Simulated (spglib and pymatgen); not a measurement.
# Tm3PbC structure problem

An unreduced description of a crystal follows.

```
CELL_PARAMETERS angstrom
     -4.80484     4.80484     4.80484
      0.00000     4.80484     4.80484
      0.00000     0.00000    -4.80484
ATOMIC_POSITIONS crystal
  C  0.33087 0.07684 0.14491
  Pb 0.83087 0.07684 0.14491
  Tm 0.33087 0.07684 0.64491
  Tm 0.33087 0.57684 0.64491
  Tm 0.83087 0.57684 0.14491
```

Problem. Reduce this cell to its standard setting and name the space group.

Solution. Cubic, point group m-3m, Pearson symbol cP5, anti-perovskite structure; the primitive cell holds 5 atoms. Sites, in one of the equivalent choices of origin:

Space group Pm-3m (No. 221); a = b = c = 4.8048 Å, α = β = γ = 90.00°

```tsv
atom	site	symmetry	x	y	z
Tm	3c	4/mm.m	0.0000	0.5000	0.5000
Pb	1a	m-3m	0.0000	0.0000	0.0000
C	1b	m-3m	0.5000	0.5000	0.5000
```

Structure: Materials Project mp-22542, relaxed with DFT. (spglib and pymatgen; tolerance 0.01 Å.)
